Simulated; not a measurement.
**Ta2NOF MXene monolayer in a perpendicular field**

What dipole does a perpendicular field induce in the Ta2NOF MXene monolayer? A positive field points along +c.

Program: an electronic-structure code. Level of theory: plane-wave DFT, LDA, built-in PAW, in the first sound run; inputs show where later runs differ. Results are calculated unless marked as measured.

### Step 1. Starting point

The cell holds 5 atoms: 1 F, 2 Ta, 1 N and 1 O. Its edges and angles: a = 3.155 Å, b = 3.155 Å, c = 40.551 Å, α = 90.0°, β = 90.0°, γ = 120.0°. Vacuum lies along c.

### Step 2. Relaxing the slab

The starting cell is a guess, so the in-plane lattice and the atoms are relaxed first, with the slab cut off from its images along the normal.

File input.yaml:

```yaml
crystal:
  lattice:
    - [3.15458, 0.0, 0.0]
    - [-1.57729, 2.7319464183, 0.0]
    - [0.0, 0.0, 40.5509642317]
  atoms:
    - { symbol: F, position: [0.3333333333, 0.6666666667, 0.4414198365] }
    - { symbol: Ta, position: [0.6666666667, 0.3333333333, 0.4671999046] }
    - { symbol: "N", position: [0.0, 0.0, 0.4978949386] }
    - { symbol: Ta, position: [0.3333333333, 0.6666666667, 0.5285899725] }
    - { symbol: O, position: [0.6666666667, 0.3333333333, 0.5585801635] }
  periodic: [true, true, false]
kpoints:
  mp_grid: { grid: [12, 12, 1] }
hamiltonian:
  xc: lda
scf:
  occupations: { method: fermi_dirac, width: 0.05 }
  convergence: { dr2_threshold: 1.0e-09 }
relax:
  f_tol: 0.004
  max_steps: 90
  cell: {}
output:
  write_potential: true
  write_density: true
  volumetric_format: npy
```

On the command line:

```
$ dft run input.yaml --threads 2 --pin off --max-ram 3072MiB --backend cpu --events-out ev --progress --plain --runs-dir out
```

Numbers of over 12 decimals in the logs are rounded to 6 here.

The log of the run:

```text
Warning: relax.cell: scf.convergence.dr2_threshold = 1e-9 eV is looser than the 2.29788973243e-10 eV advised for a relaxation that steers and ends on the stress (1e-10 eV for each atom of the cell: 5, times the square of relax.cell.stress_2d_tol = 0.05 N/m over 14.8 Å (the atoms' height at the walk's start and 5 Å past either face), 3.390e-2 GPa, over a crystal's default 0.05). What an SCF threshold leaves in a stress goes as its square root, and in the free energy as the threshold itself, and one threshold admits the most on a small cell: [figures from the program's tests cut] Set scf.convergence.dr2_threshold to 2.29788973243e-10 eV or tighter. [rest of the remark cut]
Engine: dft, x86_64-unknown-linux-gnu
Pseudopotentials: kind: paw
Pseudopotential: F, paw, valence charge 7, recommended cutoff 420 eV (normal), F.paw
Pseudopotential: Ta, paw, valence charge 13, recommended cutoff 420 eV (normal), Ta.paw
Pseudopotential: N, paw, valence charge 5, recommended cutoff 420 eV (normal), N.paw
Pseudopotential: O, paw, valence charge 6, recommended cutoff 420 eV (normal), O.paw
Functional definition: SPW92
  exchange = slater_x
  correlation = pw_c
Crystal: 5 atoms, lattice volume = 349.474 Å³
Basis set: ecut = 420 eV, 6771 PW (Γ)
Bands: 27, of which v1, the nominal top of the filled ones, is band 22 counted from 1 (21 counted from 0)
Symmetry: 6 space group operations
Space group: P3m1 (ITA 156), of the structure as read, at distance tolerance 7.0e-5 Å
k-points: 19 of 144 (time reversal used)
Non-local potential: F, projectors of the file, l = 0: 2, l = 1: 2, l = 2: 1
Non-local potential: Ta, projectors of the file, l = 0: 3, l = 1: 2, l = 2: 2, l = 3: 1
Non-local potential: N, projectors of the file, l = 0: 2, l = 1: 2, l = 2: 1
Non-local potential: O, projectors of the file, l = 0: 2, l = 1: 2, l = 2: 1
PAW form: soft (Blöchl's): semilocal exchange-correlation on the pseudo side does not see the compensation charge
PAW frozen core: F, regenerated for the run's functional, and the local potential with it (the file was generated under x = pbe(κ = 0.804, μ = 0.219515), c = pbe(β = 0.066725))
PAW frozen core: Ta, regenerated for the run's functional, and the local potential with it (the file was generated under x = pbe(κ = 0.804, μ = 0.219515), c = pbe(β = 0.066725))
PAW frozen core: N, regenerated for the run's functional, and the local potential with it (the file was generated under x = pbe(κ = 0.804, μ = 0.219515), c = pbe(β = 0.066725))
PAW frozen core: O, regenerated for the run's functional, and the local potential with it (the file was generated under x = pbe(κ = 0.804, μ = 0.219515), c = pbe(β = 0.066725))
PAW one-centre angular grid: F, 110 points (default); XC on 64 Gauss nodes
PAW one-centre angular grid: Ta, 590 points (default); XC on 64 Gauss nodes
PAW one-centre angular grid: N, 110 points (default); XC on 64 Gauss nodes
PAW one-centre angular grid: O, 110 points (default); XC on 64 Gauss nodes
Initial density: superposition of atomic densities (neutral atoms: chi_scale 0, normalization atom), corrected by the library's trained network
Initial wavefunctions: pseudopotential atomic-orbital guess
Functional: x = slater, c = lda
SCF iter   1: F=—  HF=-21090.463841 eV  |F-HF|=—  |Δ(HF+E_count)|=         —  Δρ=9.32e-3  dr2=1.14e0  ethr=1.77e-3  ⟨swp⟩=13.2  Hψ=4063  notcnv=0
preconditioner: auto → LDOS  [metal: Δε(μ)=0.072 eV  Ē_g=9.428 eV  σ=0.050 eV  W_gap=0.33  n_scr=24 (ndim 8)  ℏωp=10.1 eV  f_vac=0.810  D(μ)=2.83/eV (n_scr^D=14)  β→1.0]
SCF iter   2: F=—  HF=-21090.404582 eV  |F-HF|=—  |Δ(HF+E_count)|=   5.93e-2  Δρ=6.39e-3  dr2=2.27e-1  ethr=1.77e-3  ⟨swp⟩=3.5  Hψ=1030  notcnv=0
SCF iter   3: F=—  HF=-21090.382342 eV  |F-HF|=—  |Δ(HF+E_count)|=   2.22e-2  Δρ=1.15e-3  dr2=6.20e-3  ethr=5.16e-4  ⟨swp⟩=2.9  Hψ=946  notcnv=0
SCF iter   4: F=—  HF=-21090.382683 eV  |F-HF|=—  |Δ(HF+E_count)|=   3.40e-4  Δρ=3.50e-4  dr2=1.25e-3  ethr=1.41e-5  ⟨swp⟩=3.7  Hψ=1319  notcnv=0
SCF iter   5: F=—  HF=-21090.382626 eV  |F-HF|=—  |Δ(HF+E_count)|=   5.69e-5  Δρ=1.38e-4  dr2=3.45e-4  ethr=2.83e-6  ⟨swp⟩=3.5  Hψ=1087  notcnv=0
SCF iter   6: F=—  HF=-21090.382608 eV  |F-HF|=—  |Δ(HF+E_count)|=   1.81e-5  Δρ=5.80e-5  dr2=7.81e-5  ethr=7.83e-7  ⟨swp⟩=3.2  Hψ=953  notcnv=0
SCF iter   7: F=—  HF=-21090.382605 eV  |F-HF|=—  |Δ(HF+E_count)|=   2.23e-6  Δρ=2.82e-5  dr2=1.15e-5  ethr=1.78e-7  ⟨swp⟩=3.7  Hψ=989  notcnv=0
SCF iter   8: F=—  HF=-21090.382611 eV  |F-HF|=—  |Δ(HF+E_count)|=   5.70e-6  Δρ=1.28e-5  dr2=5.77e-7  ethr=2.62e-8  ⟨swp⟩=3.2  Hψ=985  notcnv=0
SCF iter   9: F=—  HF=-21090.382600 eV  |F-HF|=—  |Δ(HF+E_count)|=   1.06e-5  Δρ=3.34e-6  dr2=7.51e-8  ethr=1.31e-9  ⟨swp⟩=3.5  Hψ=1206  notcnv=0
SCF iter  10: F=—  HF=-21090.382601 eV  |F-HF|=—  |Δ(HF+E_count)|=   5.50e-8  Δρ=9.13e-7  dr2=3.00e-9  ethr=1.71e-10  ⟨swp⟩=3.3  Hψ=1054  notcnv=0
SCF iter  11: F=-21090.382601 eV  HF=-21090.382601 eV  |F-HF|=1.64e-10  |Δ(HF+E_count)|=   6.01e-9  Δρ=2.59e-7  dr2=3.63e-10  ethr=2.27e-12  ⟨swp⟩=15.3  Hψ=5125  notcnv=0
SCF 1 converged in 11 iterations: F = -21090.382601 eV  dr2 = 3.63e-10
  greatest PAW one-centre occupation: 1.000 electrons in one spin orbital (limit 2), on the Ta atom at site 3 (counted from 0), in its partial waves of l = 0
relax step   1: F+E_penalty+E_count = -21090.38260052 eV  Δ(F+E_penalty+E_count) = +0.000e0 eV  max|allowed force component| = 6.559e0 eV/Å  Δτ_max = 0.0000 Å  P = -8.016 N/m  Ω = 349.474 Å³  fix = [c, alpha, beta]  reactions: c -0.000 N/m  (11 SCF iters, accepted)
Crystal: 5 atoms, lattice volume = 345.775 Å³
Basis set: ecut = 420 eV, 6699 PW (Γ)
Initial density: handed on by an earlier stage of this run
Initial wavefunctions: those handed on with the density
iter 1 solved again at ethr=1.25e-3 eV; its pass at ethr=3.10e-3 eV (dr2=5.48e-1 eV) is discarded
SCF iter   1: F=—  HF=-21091.828922 eV  |F-HF|=—  |Δ(HF+E_count)|=         —  Δρ=1.01e-2  dr2=5.54e-1  ethr=1.25e-3  ⟨swp⟩=2.0  Hψ=4858  notcnv=0
preconditioner: auto → LDOS  [insulator: Δε(μ)=0.165 eV  Ē_g=10.027 eV  σ=0.050 eV  W_gap=0.51  n_scr=24 (ndim 8)  ℏωp=10.2 eV  f_vac=0.817  D(μ)=1.14/eV (n_scr^D=8)  ε∞_Penn≈2.0  β→1.0]
SCF iter   2: F=—  HF=-21091.800326 eV  |F-HF|=—  |Δ(HF+E_count)|=   2.86e-2  Δρ=6.55e-3  dr2=3.20e-1  ethr=1.25e-3  ⟨swp⟩=4.7  Hψ=1333  notcnv=0
SCF iter   3: F=—  HF=-21091.731111 eV  |F-HF|=—  |Δ(HF+E_count)|=   6.92e-2  Δρ=1.11e-3  dr2=6.67e-3  ethr=7.27e-4  ⟨swp⟩=4.2  Hψ=1269  notcnv=0
SCF iter   4: F=—  HF=-21091.730999 eV  |F-HF|=—  |Δ(HF+E_count)|=   1.12e-4  Δρ=4.40e-4  dr2=3.01e-3  ethr=1.52e-5  ⟨swp⟩=3.4  Hψ=1259  notcnv=0
[...]
[... from here on, the SCF cycles and remarks between the steps are left out ...]
relax step   4: F+E_penalty+E_count = -21091.88913503 eV  Δ(F+E_penalty+E_count) = -3.283e-2 eV  max|allowed force component| = 1.642e-1 eV/Å  Δτ_max = 0.0367 Å  P = -0.327 N/m  Ω = 339.586 Å³  energy of the carried Pulay correction = +8.573e-3 eV  fix = [c, alpha, beta]  reactions: c -0.000 N/m  (9 SCF iters, accepted)
relax step   5: F+E_penalty+E_count = -21091.88979509 eV  Δ(F+E_penalty+E_count) = -6.601e-4 eV  max|allowed force component| = 3.975e-2 eV/Å  Δτ_max = 0.0057 Å  P = -0.064 N/m  Ω = 339.628 Å³  energy of the carried Pulay correction = +8.536e-3 eV  fix = [c, alpha, beta]  reactions: c -0.000 N/m  (8 SCF iters, accepted)
relax step   6: F+E_penalty+E_count = -21091.89007018 eV  Δ(F+E_penalty+E_count) = -2.751e-4 eV  max|allowed force component| = 1.762e-2 eV/Å  Δτ_max = 0.0016 Å  P = +0.072 N/m  Ω = 339.350 Å³  energy of the carried Pulay correction = +8.781e-3 eV  fix = [c, alpha, beta]  reactions: c +0.000 N/m  (6 SCF iters, accepted)
relax step   7: F+E_penalty+E_count = -21091.88991317 eV  Δ(F+E_penalty+E_count) = +1.570e-4 eV  max|allowed force component| = 1.092e-2 eV/Å  Δτ_max = 0.0014 Å  P = +0.014 N/m  Ω = 339.559 Å³  energy of the carried Pulay correction = +8.597e-3 eV  fix = [c, alpha, beta]  reactions: c +0.000 N/m  (6 SCF iters, accepted)
relax step   8: F+E_penalty+E_count = -21091.88991603 eV  Δ(F+E_penalty+E_count) = -2.867e-6 eV  max|allowed force component| = 2.337e-4 eV/Å  Δτ_max = 0.0003 Å  P = +0.001 N/m  Ω = 339.559 Å³  energy of the carried Pulay correction = +8.597e-3 eV  fix = [c, alpha, beta]  reactions: c +0.000 N/m  (5 SCF iters, accepted)
relax step   9: F+E_penalty+E_count = -21091.88257640 eV  Δ(F+E_penalty+E_count) = +7.340e-3 eV  max|allowed force component| = 6.411e-4 eV/Å  Δτ_max = 0.0000 Å  P = -0.176 N/m  Ω = 339.559 Å³  fix = [c, alpha, beta]  reactions: c -0.000 N/m  stress off target by 1.76e-1 N/m on what of the cell is left free  SCF on the basis re-selected at this cell (its energy is not comparable with the rows above)  (6 SCF iters)
relax step  10: F+E_penalty+E_count = -21091.88293317 eV  Δ(F+E_penalty+E_count) = -3.568e-4 eV  max|allowed force component| = 2.268e-3 eV/Å  Δτ_max = 0.0014 Å  P = -0.007 N/m  Ω = 339.210 Å³  energy of the carried Pulay correction = +3.067e-4 eV  fix = [c, alpha, beta]  reactions: c -0.000 N/m  (6 SCF iters, accepted)
iter 1 solved again at ethr=2.41e-7 eV; its pass at ethr=3.10e-3 eV (dr2=1.06e-4 eV) is discarded
SCF iter   1: F=—  HF=-21091.882495 eV  |F-HF|=—  |Δ(HF+E_count)|=         —  Δρ=4.71e-6  dr2=1.66e-8  ethr=2.41e-7  ⟨swp⟩=7.4  Hψ=6914  notcnv=0
eigensolver tolerance schedule: the retry pair's looser diagonalisation over-reported the residual by 6400.46 of it (diagonalisation noise at 0.99 of the residual, at the tolerance the schedule requests for it); recorded, not acted on — ethr = c·dr2/N_el stays at c = 1.0e-1
preconditioner: auto → LDOS  [metal: Δε(μ)=0.104 eV  Ē_g=10.139 eV  σ=0.050 eV  W_gap=0.40  n_scr=24 (ndim 8)  ℏωp=10.3 eV  f_vac=0.816  D(μ)=1.26/eV (n_scr^D=10)  β→1.0]
SCF iter   2: F=—  HF=-21091.882659 eV  |F-HF|=—  |Δ(HF+E_count)|=   1.63e-4  Δρ=4.28e-6  dr2=5.60e-8  ethr=3.76e-11  ⟨swp⟩=7.1  Hψ=2452  notcnv=0
SCF iter   3: F=—  HF=-21091.882659 eV  |F-HF|=—  |Δ(HF+E_count)|=   8.52e-9  Δρ=1.21e-6  dr2=8.36e-9  ethr=3.76e-11  ⟨swp⟩=4.4  Hψ=1066  notcnv=0
SCF iter   4: F=-21091.882659 eV  HF=-21091.882659 eV  |F-HF|=3.97e-10  |Δ(HF+E_count)|=   1.15e-9  Δρ=3.94e-7  dr2=7.66e-10  ethr=2.27e-12  ⟨swp⟩=19.3  Hψ=6031  notcnv=0
SCF 11 converged in 4 iterations: F = -21091.882659 eV  dr2 = 7.66e-10
relax step  11: F+E_penalty+E_count = -21091.88265857 eV  Δ(F+E_penalty+E_count) = +2.746e-4 eV  max|allowed force component| = 2.286e-3 eV/Å  Δτ_max = 0.0000 Å  P = -0.010 N/m  Ω = 339.210 Å³  fix = [c, alpha, beta]  reactions: c -0.000 N/m  stress off target by 1.04e-2 N/m on what of the cell is left free  SCF on the basis re-selected at this cell (its energy is not comparable with the rows above)  (4 SCF iters)
basis re-selected at this cell: Δ(F+E_penalty+E_count) = +2.746e-4 eV, ΔP = -0.004 N/m vs the last step (what re-selecting the basis moved, of the pressure what is left beyond the Pulay correction that the steps carried, after the strain that the cell walked since its last selection, with what the two solves' SCF thresholds leave and, on support functions, any second-order correction that the steps lacked; it is no m [...]
WARN: The output density's exchange-correlation potential varies sharply where the density is thin. Do not read a vacuum level from v_tot or v_xc, or from such a field of the output density. On a cell that repeats whose density bears no net charge and no dipole along the vacuum's axis use v_es (v_loc + v_h of the components); under efield.dipole_correction with no amplitude use v_es + v_field, which holds any externa [...]
SCF converged after 4 iterations
Free energy (F): -21091.882659 eV
Harris-Foulkes:  -21091.882659 eV  (|F-HF|=3.97e-10)
Internal energy: -21091.872922 eV  (E = F + TS)
E sigma→0 (E₀):  -21091.877790 eV
Entropy (-TS):   -0.009737 eV (-1.947 meV/atom)
Fermi energy:    -4.627749 eV
--- Per-component energies (eV) ---
  E_band       = -1175.185577
  E_kinetic    = 1253.156317
  E_local      = -175831.950457  (includes V_loc(G=0)·N_el)
  E_nonlocal   = 214.792881
  E_hartree    = 87116.247536
  E_xc         = -646.131460
  E_vxc        = -681.519496  (∫ρ·V_xc dr)
  E_paw        = -16752.241522  (= ΣΔE_a)
  E_vpaw       = -362.167539  (= ΣTr[D̂ρ^β])
  E_aug_tail   = 0.004923  (compensation charges beyond the density's cutoff)
  E_ewald      = 83553.440838
  E_core_change = 0.808023  (= ΣΔE_core)
  E_smearing   = -0.009737  (= −TS)
  E_closure    = -0.000000  (closes the sum)
  Σ components = -21091.882659   (vs F -21091.882659, Δ=0.00e0)
--- Forces (eV/Å), atoms counted from 1 ---
  atom   1  F      0.00000000     0.00000000     0.00001351
  atom   2  Ta    -0.00000000     0.00000000    -0.00207001
  atom   3  N      0.00000000    -0.00000000     0.00106551
  atom   4  Ta     0.00000000     0.00000000     0.00082446
  atom   5  O     -0.00000000     0.00000000     0.00124743
  max |Σ_I F_I| component: 1.08e-3 eV/Å
--- 2D stress c σ (N/m, compression-positive) ---
       -0.010426       0.000000      -0.000000
        0.000000      -0.010426      -0.000000
       -0.000000      -0.000000      -0.000000
  P = ½ c Tr σ = -0.0104 N/m
--- Band table (eV; the first three rows and the last of 19) ---
  k-point 0: bands = [... 18 lower, -9.7714, -9.7546, -6.2698, -6.2698, -5.1941, -3.6019, -3.3856, -3.0642, ... 1 higher]
  k-point 1: bands = [... 18 lower, -9.8491, -9.5029, -6.4453, -6.1107, -5.1285, -3.6684, -3.2659, -2.9046, ... 1 higher]
  k-point 2: bands = [... 18 lower, -9.9995, -9.3824, -6.8125, -5.6549, -5.1464, -3.5373, -2.9937, -2.5721, ... 1 higher]
  k-point 18: bands = [... 18 lower, -9.9935, -9.8018, -5.6803, -5.3874, -4.9416, -2.6942, -2.4422, -1.6245, ... 1 higher]
  the weakly bound empty levels are not read free of the cell's end (no_gap_told)
--- Relaxed structure (9 steps of the walk, 9 accepted, 2 SCFs on fresh bases) ---
  F+E_penalty+E_count = -21091.88265857 eV   max|allowed force component| = 2.286e-3 eV/Å   (the final SCF, on the basis selected at the relaxed cell)
  cell:  # Å, volume = 339.2102 Å³
    - [3.107911, 0, 0]
    - [-1.553955, 2.691530, 0]
    - [0, 0, 40.5509642317]
  atoms:
    - { symbol: F, position: [0.333333, 0.666667, 0.439234] }
    - { symbol: Ta, position: [0.666667, 0.333333, 0.473282] }
    - { symbol: N, position: [9.680116794974417e-19, 0, 0.498912] }
    - { symbol: Ta, position: [0.333333, 0.666667, 0.528390] }
    - { symbol: O, position: [0.666667, 0.333333, 0.553867] }
```

It took 88 s on 2 threads of AMD EPYC 7B13 (Zen 3), shared host; peak memory 0.6 GiB.

Relaxation path:

| step | energy less that of the first step (eV) | largest force component (eV/Å) | volume (Å³) |
| --- | --- | --- | --- |
| 1 | 0.0000 | 6.5586 | 349.47 |
| 2 | -1.3483 | 2.2399 | 345.77 |
| 3 | -1.4737 | 1.3938 | 337.04 |
| 4 | -1.5065 | 0.1642 | 339.59 |
| 5 | -1.5072 | 0.0398 | 339.63 |
| 6 | -1.5075 | 0.0176 | 339.35 |
| 7 | -1.5073 | 0.0109 | 339.56 |
| 8 | -1.5073 | 0.0002 | 339.56 |
| 9* | -1.5000 | 0.0006 | 339.56 |
| 10 | -1.5003 | 0.0023 | 339.21 |
| 11* | -1.5001 | 0.0023 | 339.21 |

Relaxation steps marked * repeat the geometry before them on a plane-wave basis chosen anew for their cell, so energy and pressure can jump there.

The run keeps the 6 symmetry operations that it works with, so distortions that break them were not tested.

| cell as run | before | after | change |
| --- | --- | --- | --- |
| a (Å) | 3.155 | 3.108 | -1.5 % |
| b (Å) | 3.155 | 3.108 | -1.5 % |

The atoms that moved most (Å, along periodic axes as changes of fractional coordinates times the final cell, across vacuum about the mean position):

| atom | dx | dy | dz | length |
| --- | --- | --- | --- | --- |
| Ta2 | 0.000 | 0.000 | 0.247 | 0.247 |
| O5 | 0.000 | 0.000 | -0.191 | 0.191 |
| F1 | 0.000 | 0.000 | -0.089 | 0.089 |
| N3 | 0.000 | 0.000 | 0.041 | 0.041 |
| Ta4 | 0.000 | 0.000 | -0.008 | 0.008 |

The relaxed structure:

```cif
data_structure
_symmetry_space_group_name_H-M 'P 1'
_symmetry_Int_Tables_number 1
_cell_length_a 3.1079
_cell_length_b 3.1079
_cell_length_c 40.5510
_cell_angle_alpha 90.000
_cell_angle_beta 90.000
_cell_angle_gamma 120.000
_cell_volume 339.21
loop_
_atom_site_label
_atom_site_type_symbol
_atom_site_fract_x
_atom_site_fract_y
_atom_site_fract_z
_atom_site_occupancy
F1 F 0.33333 0.66667 0.43923 1
Ta2 Ta 0.66667 0.33333 0.47328 1
N3 N 0.00000 0.00000 0.49891 1
Ta4 Ta 0.33333 0.66667 0.52839 1
O5 O 0.66667 0.33333 0.55387 1
```

Numbers from this step:

```yaml
energy_at_zero_smearing: -21091.8778 eV
```

The lattice constant a goes from 3.155 to 3.108 Å.

[end of part 1 of 4]

[Logs are printed without paths, hosts, clocks, repeated set-up lines and the standing remarks that a program may print on its own settings, such as how far it seeks lower states.]

[Hosts, paths, dates, database ids (printed as entryN), source tags and the programs' standing remarks are cut or masked in the printed files.]

[Maps of the electrostatic potential energy from the program leave out the sawtooth potential of an applied field or a dipole correction, so their vacuum need not be flat; planar profiles and work functions include it.]
